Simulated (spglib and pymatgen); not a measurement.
Simulated powder pattern, Fe Kα, λ = 1.93735 Å (kinematic, ideal powder, no thermal factors, no anomalous dispersion; the 14 strongest lines at most, above 1 %, up to 2θ = 90°):

```csv
2θ (°),I/Imax (%)
9.39,20
28.54,13
40.71,91
41.07,100
41.15,94
50.77,29
58.81,18
59.07,27
60.15,26
74.29,35
74.46,37
75.18,33
88.17,13
89.33,18
```

**Question.** To which candidate does the pattern belong?
A) Ba2CuOsO6, I4/m (No. 87), a = b = 5.7431 Å, c = 8.7759 Å, α = β = γ = 90.00°
B) Ba2CuWO6, I4/m (No. 87), a = b = 5.6131 Å, c = 9.0028 Å, α = β = γ = 90.00°
C) Ba2GdReO6, Fm-3m (No. 225), a = b = c = 8.5176 Å, α = β = γ = 90.00°
D) Ba2GdCu3O7, Pmmm (No. 47), a = 3.8660 Å, b = 3.9300 Å, c = 11.8380 Å, α = β = γ = 90.00°

**Answer.** D, Ba2GdCu3O7, Pmmm (No. 47), a = 3.8660 Å, b = 3.9300 Å, c = 11.8380 Å, α = β = γ = 90.00°

Other candidates: Ba2CuWO6, DFT-relaxed, Materials Project mp-505618; Ba2GdReO6, DFT-relaxed, Materials Project mp-1207285; Ba2CuOsO6, DFT-relaxed, Materials Project mp-1078741.

The structure is the DFT-relaxed one (GGA, GGA+U or r2SCAN) of Materials Project entry mp-19813. Analysis: spglib and pymatgen, 0.01 Å.
